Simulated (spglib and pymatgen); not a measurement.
```cif
data_Nb8O16Sr4
_chemical_formula_sum 'Sr4 Nb8 O16'
_space_group_name_H-M_alt 'Pbcm'
_space_group_IT_number 57
_space_group_name_Hall '-P 2c 2b'
_cell_length_a 5.12647
_cell_length_b 12.58162
_cell_length_c 5.92016
_cell_angle_alpha 90.000
_cell_angle_beta 90.000
_cell_angle_gamma 90.000
loop_
_space_group_symop_operation_xyz
  'x, y, z'
  '-x, -y, -z'
  '-x, -y, z+1/2'
  'x, y, -z+1/2'
  'x, -y+1/2, -z'
  '-x, y+1/2, z'
  '-x, y+1/2, -z+1/2'
  'x, -y+1/2, z+1/2'
loop_
_atom_site_label
_atom_site_type_symbol
_atom_site_symmetry_multiplicity
_atom_site_Wyckoff_symbol
_atom_site_fract_x
_atom_site_fract_y
_atom_site_fract_z
_atom_site_occupancy
Sr1 Sr 4 d 0.69728 0.49648 0.25000 1
Nb1 Nb 4 c 0.15581 0.75000 0.00000 1
Nb2 Nb 4 d 0.34157 0.25282 0.25000 1
O1 O 4 d 0.01120 0.35471 0.25000 1
O2 O 4 d 0.01033 0.14832 0.25000 1
O3 O 8 e 0.50805 0.14360 0.00440 1
```

Task: Which lines does a powder of this crystal give with neutron radiation (λ = 1.5401 Å)?

Result: Simulated powder pattern, neutron, λ = 1.5401 Å (kinematic, ideal powder, no thermal factors, coherent scattering alone; the 30 strongest lines at most, above 1 %, up to 2θ = 90°):

```csv
2θ (°),d (Å),I/Imax (%),hkl
14.06,6.291,28,(020)
24.00,3.704,9.9,(111)
31.39,2.846,6.8,(131)
33.42,2.678,2.7,(022)
34.96,2.563,14,(102)+(200)
35.71,2.512,24,(112)+(210)
41.23,2.187,20,(132)+(230)
42.80,2.110,3.0,(151)
45.60,1.987,100,(142)+(240)
50.00,1.822,2.6,(113)
50.79,1.796,12,(250)+(152)
54.34,1.686,2.5,(133)
56.36,1.631,2.6,(171)
56.65,1.623,29,(162)+(260)
58.63,1.573,13,(080)
62.71,1.480,60,(302)+(004)
63.10,1.472,11,(172)+(270)
64.62,1.441,11,(322)+(024)
74.30,1.275,3.9,(214)
74.31,1.275,3.5,(410)
75.47,1.258,7.1,(0 10 0)
77.72,1.227,5.8,(192)+(290)
77.84,1.226,6.6,(234)
79.12,1.209,3.1,(362)+(064)
80.90,1.187,30,(244)
80.90,1.187,12,(440)
84.79,1.142,6.8,(254)
85.97,1.129,15,(1 10 2)+(2 10 0)
89.52,1.094,7.1,(264)
89.53,1.094,10,(460)
```

Coordinates from mp-768342 of the Materials Project (computed, not measured). (spglib and pymatgen; tolerance 0.01 Å.)
